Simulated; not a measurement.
Output of an unnamed-code run (abridged):

```
WARN basis.ecutwfc = 420 eV, the default
Pseudopotentials: kind: paw
Pseudopotential: Ag, paw, valence charge 19
Crystal: 1 atoms, lattice volume = 16.130 Å³
Basis set: ecut = 420 eV, 331 PW (Γ), exchange–correlation on 40×40×40 points (8 copies of the dense FFT grid, shifted against one another)
Bands: 14, of which v1, the nominal top of the filled ones, is band 10 counted from 1 (9 counted from 0)
Symmetry: 48 space group operations
Space group: Fm-3m (ITA 225), of the structure as read, at distance tolerance 2.5e-5 Å
k-points: 220 of 6859
Initial density: superposition of atomic densities (chi_scale 0.1, normalization cell)
Initial wavefunctions: pseudopotential atomic-orbital guess
Eigensolver: davidson
Functional: x = pbe(κ = 0.804, μ = 0.2195149727645171), c = pbe(β = 0.06672455060314922)
SCF iter   1: F=—  HF=-7590.810800 eV  |F-HF|=—  |Δ(HF+E_count)|=         —  Δρ=7.43e-2  dr2=9.31e-1  ethr=3.10e-3  ⟨swp⟩=5.0  Hψ=15477  notcnv=0
all-band conjugate gradients solve this SCF's bands
preconditioner: auto → none
SCF iter   2: F=—  HF=-7590.584755 eV  |F-HF|=—  |Δ(HF+E_count)|=   2.26e-1  S|Δr|=    0.00e0  Δρ=2.75e-2  dr2=1.28e-1  ethr=3.10e-3  ⟨swp⟩=2.7  Hψ=6281  notcnv=0  defer=83
SCF iter   3: F=—  HF=-7590.550543 eV  |F-HF|=—  |Δ(HF+E_count)|=   3.42e-2  S|Δr|=    0.00e0  Δρ=6.10e-3  dr2=3.74e-3  ethr=6.71e-4  ⟨swp⟩=2.6  Hψ=4869  notcnv=0  defer=83
SCF iter   4: F=—  HF=-7590.551459 eV  |F-HF|=—  |Δ(HF+E_count)|=   9.17e-4  S|Δr|=    0.00e0  Δρ=1.40e-3  dr2=2.42e-4  ethr=1.97e-5  ⟨swp⟩=2.5  Hψ=5822  notcnv=0  defer=83
SCF iter   5: F=—  HF=-7590.551460 eV  |F-HF|=—  |Δ(HF+E_count)|=   3.87e-7  S|Δr|=    0.00e0  Δρ=3.87e-5  dr2=9.04e-8  ethr=1.28e-6  ⟨swp⟩=2.7  Hψ=5015  notcnv=0  defer=83
SCF iter   6: F=—  HF=-7590.551461 eV  |F-HF|=—  |Δ(HF+E_count)|=   1.48e-6  S|Δr|=    0.00e0  Δρ=5.61e-6  dr2=4.62e-9  ethr=4.76e-10  ⟨swp⟩=3.7  Hψ=11987  notcnv=0
SCF iter   7: F=-7590.551461 eV  HF=-7590.551461 eV  |F-HF|=3.64e-12  |Δ(HF+E_count)|=  3.04e-10  S|Δr|=    0.00e0  Δρ=2.16e-7  dr2=3.01e-12  ethr=2.43e-11  ⟨swp⟩=1.9  Hψ=8864  notcnv=0
SCF 1 converged in 7 iterations: F = -7590.551461 eV  dr2 = 3.01e-12
SCF converged after 7 iterations
Stability not checked (fill_not_monotonic)
Free energy (F): -7590.551461 eV
Harris-Foulkes:  -7590.551461 eV  (|F-HF|=3.64e-12)
Internal energy: -7590.550874 eV  (E = F + TS)
E sigma→0 (E₀):  -7590.551265 eV
Entropy (-TS):   -0.000588 eV (-0.588 meV/atom)
Fermi energy:    18.635941 eV
--- Per-component energies (eV) ---
  E_band       = -214.942876
  E_kinetic    = 468.627881
  E_local      = -1996.271770  (includes V_loc(G=0)·N_el)
  E_nonlocal   = 31.614341
  E_hartree    = 991.544538
  E_xc         = -159.701097
  E_vxc        = -202.223625  (∫ρ·V_xc dr)
  E_paw        = -3955.202368  (= ΣΔE_a)
  E_vpaw       = -499.779195  (= ΣTr[D̂ρ^β])
  E_aug_tail   = 0.000345  (compensation charges beyond the density's cutoff)
  E_ewald      = -2971.162745
  E_smearing   = -0.000588  (= −TS)
  E_closure    = -0.000000  (closes the sum)
  Σ components = -7590.551461   (vs F -7590.551461, Δ=0.00e0)
--- Forces (eV/Å), atoms counted from 1 ---
  atom   1  Ag    -0.00000000     0.00000000     0.00000000
  max |Σ_I F_I| component: 9.04e-32 eV/Å
--- Stress (GPa, compression-positive) ---
       12.253543      -0.000000      -0.000000
        0.000000      12.253543      -0.000000
        0.000000       0.000000      12.253543
  P = ⅓ Tr σ = 12.2535 GPa (122.535 kbar)
  The stress holds the Pulay correction. Without it, at fixed plane waves, as pw.x and ABINIT print it: P = 12.1527 GPa
--- Band table (eV; the first three rows and the last of 220) ---
  k-point 0: bands = ["-73.5872", "-36.9508", "-36.9508", "-36.9508", "10.3388", "13.5395", "13.5395", "13.5395", "14.6858", "14.6858", "34.5257", "38.3990", "38.3990", "38.3990"]
  k-point 1: bands = ["-73.5866", "-36.9564", "-36.9517", "-36.9517", "10.4301", "13.5165", "13.5662", "13.5662", "14.6751", "14.6751", "34.5661", "37.6654", "38.4557", "38.4557"]
  k-point 2: bands = ["-73.5848", "-36.9725", "-36.9541", "-36.9541", "10.6947", "13.4606", "13.6371", "13.6371", "14.6525", "14.6525", "34.5169", "36.2633", "38.6070", "38.6070"]
  k-point 219: bands = ["-73.5571", "-37.0910", "-37.0832", "-37.0285", "12.5465", "13.0899", "13.3646", "14.6909", "15.7742", "24.4319", "24.5396", "26.1490", "27.4097", "40.8503"]
```

The structure:

```
CELL_PARAMETERS angstrom
      0.00000     2.00539     2.00539
      2.00539     0.00000     2.00539
      2.00539     2.00539     0.00000
ATOMIC_POSITIONS crystal
  Ag 0.00000 0.00000 0.00000
```

Question: What input produced this log?

Answer: Other spellings and defaults could give the same log, and not every line can be read from it. The input that was run (DFT, PBE, plane waves, PAW files):

Input for the unnamed code:
```yaml
crystal:
  lattice:
    - [0.000000, 2.005390, 2.005390]
    - [2.005390, 0.000000, 2.005390]
    - [2.005390, 2.005390, 0.000000]
  atoms:
    - { symbol: Ag, position: [0.000000, 0.000000, 0.000000] }
kpoints:
  mp_grid: { grid: [19, 19, 19] }
hamiltonian:
  xc: pbe
  pseudopotentials: { paw: { folder: ./paw }, kind: paw }
scf:
  occupations: { method: cold, width: 0.0073 Ry }
output:
  forces: true
  eigenvalues: true
  stress: true
```

The starting cell comes from a database of computed structures (which also holds hypothetical and non-ambient phases and stackings), without a prior relaxation at this level. Its lattice was rescaled by a random factor within 2.5 % of one. With a pressure of about 12 GPa the cell is away from its equilibrium volume at this level. The unnamed code's pressure includes its estimate of the finite-basis (Pulay) stress.

The unnamed code is a program for electronic structure.
